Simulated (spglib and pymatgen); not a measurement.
Simulated powder pattern, Cu Kα1, λ = 1.54056 Å (kinematic, ideal powder, no thermal factors, no anomalous dispersion; the 14 strongest lines at most, above 1 %, up to 2θ = 90°):

```tsv
2θ (°)	I/Imax (%)
14.10	100
28.42	7.5
30.90	31
34.12	73
42.48	56
54.07	21
54.96	17
57.04	18
66.29	11
67.92	7.4
71.84	12
72.37	8.5
80.74	6.8
84.72	10
```

Question: Pick the candidate that matches the pattern.
A. TaS2, R3m, hexagonal axes (No. 160), a = b = 3.3376 Å, c = 18.9852 Å, α = β = 90.00°, γ = 120.00°
B. TaS2, P6₃/mmc (No. 194), a = b = 3.3385 Å, c = 12.5511 Å, α = β = 90.00°, γ = 120.00°
C. TaS2, Fmm2 (No. 42), a = 3.3435 Å, b = 22.8620 Å, c = 5.7915 Å, α = β = γ = 90.00°
D. TaS2, P-3m1 (No. 164), a = b = 3.3829 Å, c = 6.1680 Å, α = β = 90.00°, γ = 120.00°

Answer: B, TaS2, P6₃/mmc (No. 194), a = b = 3.3385 Å, c = 12.5511 Å, α = β = 90.00°, γ = 120.00°

Other candidates: TaS2, DFT-relaxed, Materials Project mp-10014; TaS2, DFT-relaxed, Materials Project mp-1411; TaS2, DFT-relaxed, Materials Project mp-1690.

The structure is the DFT-relaxed one (GGA, GGA+U or r2SCAN) of Materials Project entry mp-1984. Analysis: spglib and pymatgen, 0.01 Å.
